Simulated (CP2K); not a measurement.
CP2K run on a (110) slab of GaP (cut from a parent of space group no. 216; 8 atoms in the cell): self-consistent single point.

Computed with PBE, GPW, DZVP-MOLOPT-SR-GTH basis, GTH-PBE potentials (GTH_POTENTIALS) in CP2K.

The change in words: vacuum of 6 angstrom (first run: 14 Å); SURFACE_DIPOLE_CORRECTION: default → T. Reference geometry:
```yaml
crystal:
  lattice:
    - [5.46635, 0.00000, 0.00000]
    - [0.00000, 3.86529, 0.00000]
    - [0.00000, 0.00000, 19.79789]
  atoms:
    - { symbol: Ga, position: [0.00000, 0.25000, 0.45119] }
    - { symbol: Ga, position: [0.50000, 0.75000, 0.35357] }
    - { symbol: Ga, position: [0.00000, 0.25000, 0.64643] }
    - { symbol: Ga, position: [0.50000, 0.75000, 0.54881] }
    - { symbol: P, position: [0.25000, 0.25000, 0.35357] }
    - { symbol: P, position: [0.75000, 0.75000, 0.45119] }
    - { symbol: P, position: [0.25000, 0.25000, 0.54881] }
    - { symbol: P, position: [0.75000, 0.75000, 0.64643] }
```

Reference input (self-consistent single point, DFT PBE, GPW, DZVP-MOLOPT-SR-GTH basis, GTH-PBE potentials (GTH_POTENTIALS)): CUTOFF = 600 Ry; REL_CUTOFF = 50 Ry; SMEAR/METHOD = FERMI_DIRAC; ELECTRONIC_TEMPERATURE = 232.09 K; KPOINTS/SCHEME = MONKHORST-PACK 2 3 1; GAMMA_CENTERED = T; XC_FUNCTIONAL = PBE; Ga/BASIS_SET = DZVP-MOLOPT-SR-GTH-q13; Ga/POTENTIAL = GTH-PBE-q13; P/BASIS_SET = DZVP-MOLOPT-SR-GTH-q5; P/POTENTIAL = GTH-PBE-q5; METHOD = GPW. This run's input differs from it in these lines:

```diff
@@ -11,2 +11,4 @@
     POTENTIAL_FILE_NAME GTH_POTENTIALS
+    SURFACE_DIPOLE_CORRECTION T
+    SURF_DIP_DIR Z
     &QS
@@ -66,3 +68,3 @@
       B 0.00000000 3.86529300 0.00000000
-      C 0.00000000 0.00000000 19.79789200
+      C 0.00000000 0.00000000 11.79789200
       PERIODIC XYZ
@@ -71,10 +73,10 @@
       SCALED
-      Ga       0.00000000     0.25000000     0.45119400
-      Ga       0.50000000     0.75000000     0.35357300
-      Ga       0.00000000     0.25000000     0.64642700
-      Ga       0.50000000     0.75000000     0.54881100
-      P        0.25000000     0.25000000     0.35357300
-      P        0.75000000     0.75000000     0.45119400
-      P        0.25000000     0.25000000     0.54881100
-      P        0.75000000     0.75000000     0.64642700
+      Ga       0.00000000     0.25000000     0.41809900
+      Ga       0.50000000     0.75000000     0.25428300
+      Ga       0.00000000     0.25000000     0.74571700
+      Ga       0.50000000     0.75000000     0.58190900
+      P        0.25000000     0.25000000     0.25428300
+      P        0.75000000     0.75000000     0.41809900
+      P        0.25000000     0.25000000     0.58190900
+      P        0.75000000     0.75000000     0.74571700
     &END COORD
```

Output, abridged:

```
 SCF WAVEFUNCTION OPTIMIZATION

  Step     Update method      Time    Convergence         Total energy    Change

 *******************************************************************************
 *   ___                                                                       *
 *  /   \                                                                      *
 * [ABORT]                                                                     *
 *  \___/       Dipole correction needs more vacuum space above the surface    *
 *    |                                                                        *
   [... lines left out ...]
 * / \                                                    surface_dipole.F:207 *
 *******************************************************************************

 ===== Routine Calling Stack =====

            9 calc_dipsurf_potential
            8 qs_ks_build_kohn_sham_matrix
            7 rebuild_ks_matrix
            6 qs_ks_update_qs_env
            5 scf_env_do_scf_inner_loop
            4 scf_env_do_scf
            3 qs_energies
            2 qs_forces
            1 CP2K
Abort(1) on node 0 (rank 0 in comm 0): application called MPI_Abort(MPI_COMM_WORLD, 1) - process 0
```

The program stopped with an error. 

The starting cell has typed, rounded lattice constants, without a prior relaxation at this level. The slab is cut from that crystal, and its faces are unrelaxed. Its lattice was rescaled by up to half a per cent. Values carry the incompleteness of an atom-centred basis.
